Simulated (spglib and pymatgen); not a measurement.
La(SiRh)$_{2}$: tetragonal, a = 4.1236 Å, b = 4.1236 Å, c = 10.3461 Å, α = 90.00°, β = 90.00°, γ = 90.00°.

Problem. Give the spacings of the planes (0 -1 2) and (-2 3 3) and the angle between them.

Solution. d(0 -1 2) = 3.225 Å, d(-2 3 3) = 1.086 Å, angle between normals 114.9°; both lie in the zone [-9 -4 -2].

Problem. Give the spacings of the planes (2 0 -1) and (1 -1 3) and the angle between them.

Solution. d(2 0 -1) = 2.022 Å, d(1 -1 3) = 2.227 Å, angle between normals 66.2°; both lie in the zone [-1 -7 -2].

Problem. Compute d for (0 -1 2) and (3 0 -1) and their interplanar angle.

Solution. d(0 -1 2) = 3.225 Å, d(3 0 -1) = 1.363 Å, angle between normals 94.7°; both lie in the zone [163].

The structure is the DFT-relaxed one (GGA, GGA+U or r2SCAN) of Materials Project entry mp-5936. Worked out with spglib and pymatgen to 0.01 Å.
